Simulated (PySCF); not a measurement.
Gas-phase reaction: 3 Br₂ + 3 SiBr₂ + SiH₄ ⇌ 4 SiHBr₃

Energies from PySCF, thermal terms from the rigid-rotor harmonic-oscillator model, ideal gas at 1 bar. The comparison is the NASA 1993 polynomial table, which mixes measured and estimated data. † marks an energy on the PBE0/def2-TZVP geometry and frequencies; other levels use their own. MP2 and CCSD(T) freeze the core. 6-31G* has spherical d functions here. All species are closed-shell singlets. B3LYP is the form with VWN-RPA correlation. Br: all electrons, no relativistic terms. MP2 isn't extrapolated to the basis-set limit; its ΔH°(298 K) is -1257.7 kJ in def2-SVP and -1311.4 kJ in def2-TZVPP. CCSD(T) isn't extrapolated to the basis-set limit; its ΔH°(298 K) is -1140.5 kJ in def2-SVP and -1201.1 kJ in def2-TZVPP. The harmonic model lacks anharmonicity and excited electronic states, which grow with temperature; levels with a mode under 35 cm⁻¹ are left out. Soft modes under 120 cm⁻¹ make the harmonic entropy rough for SiHBr₃. The table's entry may be an old estimate for SiBr₂, SiHBr₃ (not checked at source).

```
level                ΔH°(298 K), kJ  minus table  ΔG°(2500 K), kJ
-------------------  --------------  -----------  ---------------
table                       -1181.8            -           -104.3
B3LYP/6-31G*                -1032.6        149.2             24.4
B3LYP/def2-TZVP†            -1064.8        117.0            -15.1
CCSD(T)/def2-TZVPP†         -1201.1        -19.3           -151.4
HF/6-31G*                   -1171.2         10.6            -91.8
HF/def2-TZVP†               -1197.6        -15.8           -147.9
M06-2X/def2-TZVP†           -1178.4          3.4           -128.7
MP2/def2-SVP†               -1257.7        -75.9           -208.0
PBE/def2-SVP                -1083.4         98.4            -38.6
ωB97X-V/def2-TZVP†          -1240.1        -58.3           -190.3
```
